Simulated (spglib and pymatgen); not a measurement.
## Ni2Ge in Pnma

Space group Pnma (No. 62); a = 5.096 Å, b = 3.788 Å, c = 7.179 Å, α = β = γ = 90.00°

```tsv
atom	site	symmetry	x	y	z
Ni	4c	.m.	0.1709	0.7500	0.4405
Ni	4c	.m.	0.4555	0.2500	0.2934
Ge	4c	.m.	0.2126	0.7500	0.1140
```

In the conventional cell, repeated periodically, the Ni atom at (0.4555, 0.2500, 0.2934) of the first cell is removed; no atom relaxes.

**Question.** Give the symmetry of the changed crystal and its independent sites.

**Answer.** Monoclinic, point group m (order 2, from 8), Pearson symbol mP11. Sites in one of the equivalent settings:

Space group Pm (No. 6); a = 5.096 Å, b = 3.788 Å, c = 7.179 Å, α = 90.00°, β = 90.00°, γ = 90.00°

```csv
atom,site,symmetry,x,y,z
Ni,1b,m,0.1709,0.5000,0.4405
Ni,1a,m,0.8291,0.0000,0.5595
Ni,1a,m,0.3291,0.0000,0.9405
Ni,1b,m,0.6710,0.5000,0.0595
Ni,1b,m,0.5445,0.5000,0.7066
Ni,1a,m,0.9555,0.0000,0.2066
Ni,1b,m,0.0445,0.5000,0.7934
Ge,1b,m,0.2126,0.5000,0.1140
Ge,1a,m,0.7874,0.0000,0.8860
Ge,1a,m,0.2874,0.0000,0.6140
Ge,1b,m,0.7126,0.5000,0.3860
```

The structure is the DFT-relaxed one (GGA, GGA+U or r2SCAN) of Materials Project entry mp-17383. Worked out with spglib and pymatgen to 0.01 Å.
